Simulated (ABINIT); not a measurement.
## Variants of one calculation on HfO₂ (P4_2/nmc, 6 atoms in the cell)

```yaml
crystal:
  lattice:
    - [3.53525, 0.00000, 0.00000]
    - [0.00000, 3.53525, 0.00000]
    - [0.00000, 0.00000, 5.13876]
  atoms:
    - { symbol: Hf, position: [0.50000, 0.50000, 0.50000] }
    - { symbol: Hf, position: [0.00000, 0.00000, 0.00000] }
    - { symbol: O, position: [0.00000, 0.50000, 0.69721] }
    - { symbol: O, position: [0.00000, 0.50000, 0.19721] }
    - { symbol: O, position: [0.50000, 0.00000, 0.80279] }
    - { symbol: O, position: [0.50000, 0.00000, 0.30279] }
```

Base run A: ABINIT with PBEsol, norm-conserving pseudopotentials (PseudoDojo nc-sr-04 PBEsol standard), self-consistent single point.

Its settings: pseudos = [Hf.upf, O.upf]; ecut = 42 Ha; occopt = 7; tsmear = 0.00073499 Ha; ngkpt = 5 5 3; nshiftk = 1; shiftk = 0 0 0; potentials = PseudoDojo nc-sr-04 PBEsol standard; nband = 31; kptopt = 1; nstep = 50; tolvrs = 1e-12.

The starting cell comes from a database of computed structures (which also holds hypothetical and non-ambient phases and stackings), without a prior relaxation at this level. Its lattice was rescaled by a random factor within 2.5 % of one. Spin-orbit coupling is off. In the base run, with a pressure of about 4 GPa the cell is away from its equilibrium volume at this level.

ΔF is the free energy per atom less that of run A. A dash stands where there is no value to compare (another energy zero or no entropy term, no result, no spin, no clean gap, or a mesh too coarse for one). Absolute energies have different zeros for different potentials, functionals, Hubbard and dispersion terms and are not compared across them.

Runs:
- B: nband: 31 → 24
- C: ecut: 42 Ha → 29 Ha
- D: kptopt: 1 → 2
- E: potentials: PseudoDojo nc-sr-04 PBEsol standard → PseudoDojo nc-sr-05 PBE standard; ixc: default → 14; vdw_xc: default → 7; vdw_tol: default → 1e-10 Ha [revPBE-D3(BJ)]
- F: lattice scaled by 1.015
- G: potentials: PseudoDojo nc-sr-04 PBEsol standard → PseudoDojo nc-sr-05 PBE standard; ixc: default → -106131 [BLYP]
- H: ngkpt: 5 5 3 → 5 5 4; shiftk: 0 0 0 → 0.5 0.5 0.5
- I: ecutsm: default → 0.1 Ha
- J: diemac: default → 2
- K: wfoptalg: default → 10
- L: npulayit: default → 20

```
run  ΔF (meV/atom)  pressure (GPa)  largest force (eV/Å)  k-points
---  -------------  --------------  --------------------  --------
A             0.00            3.71                 0.107        12
B             0.00            3.71                 0.107        12
C            116.0           -8.15                 0.116        12
D             0.00            3.71                 0.107        38
E                –            8.24                 0.171        12
F              6.3           -7.48                 0.136        12
G                –           19.93                 0.202        12
H            -0.20            3.70                 0.108        12
I             0.00            3.74                 0.107        12
J             0.00            3.71                 0.107        12
K             0.00            3.71                 0.107        12
L             0.00            3.71                 0.107        12
```

Run G against A: The pressure goes from 3.71 to 19.93 GPa, the largest force goes from 0.107 to 0.202 eV/Å and the gap on the mesh goes from 4.758 to 4.894 eV.

Run C against A: The free energy goes up by 116 meV/atom, the pressure goes from 3.71 to -8.15 GPa, the largest force goes from 0.107 to 0.116 eV/Å and the gap on the mesh hardly changes (4.758 to 4.760 eV).

Run H against A: The free energy is nearly the same (within 1 meV/atom), the pressure moves little (3.71 to 3.70 GPa), the largest force hardly changes (0.107 to 0.108 eV/Å) and the gap on the mesh goes from 4.758 to 5.174 eV.
